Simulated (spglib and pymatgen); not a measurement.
## SmGa₆: a form to analyse

A powder of SmGa6 is tetragonal.

Simulated powder pattern, Ag Kα, λ = 0.560885 Å (kinematic, ideal powder, no thermal factors, no anomalous dispersion; the 18 strongest lines at most, above 1 %, up to 2θ = 30°):

```tsv
2θ (°)	I/Imax (%)
11.42	32
11.61	100
12.74	13
12.81	22
13.75	14
14.78	20
14.87	42
15.30	43
16.73	14
18.68	10
19.13	23
21.40	14
21.70	9.7
22.78	11
23.97	12
24.23	17
24.67	13
26.41	17
```

Problem. Assign Miller indices and find the cell.

Solution. Centring P, a = b = 5.9603 Å, c = 7.5803 Å, α = β = γ = 90.00°. Lines: 11.42° (112), 11.61° (201), 12.74° (003), 12.81° (211), 13.75° (202), 14.78° (212), 14.87° (113), 15.30° (220), 16.73° (203), 18.68° (114), 19.13° (312), 21.40° (313), 21.70° (400), 22.78° (411), 23.97° (412), 24.23° (314), 24.67° (421), 26.41° (333). The structure behind the pattern has space group P4/nbm, origin choice 1 (No. 125); the lines alone need not fix it.

Coordinates from mp-1104451 of the Materials Project (computed, not measured). (spglib and pymatgen; tolerance 0.01 Å.)
